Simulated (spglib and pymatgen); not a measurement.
Simulated powder pattern, Co Kα, λ = 1.79026 Å (kinematic, ideal powder, no thermal factors, no anomalous dispersion; the 14 strongest lines at most, above 1 %, up to 2θ = 90°):

| 2θ (°) | I/Imax (%) |
|---|---|
| 35.53 | 23 |
| 43.48 | 49 |
| 43.56 | 100 |
| 44.38 | 46 |
| 48.49 | 14 |
| 48.68 | 13 |
| 48.91 | 84 |
| 49.12 | 41 |
| 67.66 | 15 |
| 68.16 | 14 |
| 75.92 | 14 |
| 87.65 | 18 |
| 87.81 | 17 |
| 88.07 | 17 |

**Question.** To which candidate does the pattern belong?
A) Dy2(Ga3Rh)3, Cmcm (No. 63), a = 12.9219 Å, b = 7.5003 Å, c = 9.4806 Å, α = β = γ = 90.00°
B) Sm2(Ga3Rh)3, Cmcm (No. 63), a = 12.9963 Å, b = 7.5576 Å, c = 9.5530 Å, α = β = γ = 90.00°
C) Dy(BRh)4, P4₂/nmc, origin choice 1 (No. 137), a = b = 5.3426 Å, c = 7.4625 Å, α = β = γ = 90.00°
D) Tm2(Ga3Rh)3, Cmcm (No. 63), a = 12.8775 Å, b = 7.4712 Å, c = 9.4317 Å, α = β = γ = 90.00°

**Answer.** A, Dy2(Ga3Rh)3, Cmcm (No. 63), a = 12.9219 Å, b = 7.5003 Å, c = 9.4806 Å, α = β = γ = 90.00°

Other candidates: Dy(BRh)4, DFT-relaxed, Materials Project mp-1105740; Sm2(Ga3Rh)3, DFT-relaxed, Materials Project mp-1208948; Tm2(Ga3Rh)3, DFT-relaxed, Materials Project mp-1208059.

Structure: Materials Project mp-1213121, relaxed with DFT. Analysis: spglib and pymatgen, 0.01 Å.
